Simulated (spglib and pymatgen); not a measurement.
## Zn2In2S5: a form to analyse

A powder of Zn$_{2}$In$_{2}$S$_{5}$ is hexagonal.

Simulated powder pattern, Fe Kα, λ = 1.93735 Å (kinematic, ideal powder, no thermal factors, no anomalous dispersion; the 18 strongest lines at most, above 1 %, up to 2θ = 90°):

| 2θ (°) | I/Imax (%) |
|---|---|
| 7.16 | 16 |
| 14.34 | 31 |
| 28.91 | 95 |
| 33.15 | 17 |
| 33.95 | 89 |
| 34.94 | 100 |
| 36.28 | 50 |
| 37.94 | 18 |
| 39.90 | 56 |
| 42.11 | 13 |
| 47.19 | 15 |
| 50.02 | 41 |
| 53.01 | 31 |
| 56.16 | 35 |
| 59.21 | 95 |
| 66.47 | 37 |
| 67.22 | 55 |
| 70.63 | 14 |

### Question
Assign Miller indices and find the cell.

### Answer
Centring P, a = b = 3.921 Å, c = 31.045 Å, α = β = 90.00°, γ = 120.00°. Lines: 7.16° (0002), 14.34° (0004), 28.91° (0008), 33.15° (1 0 -1 0), 33.95° (1 0 -1 2), 34.94° (1 0 -1 3), 36.28° (1 0 -1 4), 37.94° (1 0 -1 5), 39.90° (1 0 -1 6), 42.11° (1 0 -1 7), 47.19° (1 0 -1 9), 50.02° (1 0 -1 10), 53.01° (1 0 -1 11), 56.16° (1 0 -1 12), 59.21° (1 1 -2 0), 66.47° (1 0 -1 15), 67.22° (1 1 -2 8), 70.63° (2 0 -2 3). The structure behind the pattern has space group P6₃mc (No. 186); the lines alone need not fix it.

Coordinates from mp-560806 of the Materials Project (computed, not measured). (spglib and pymatgen; tolerance 0.01 Å.)
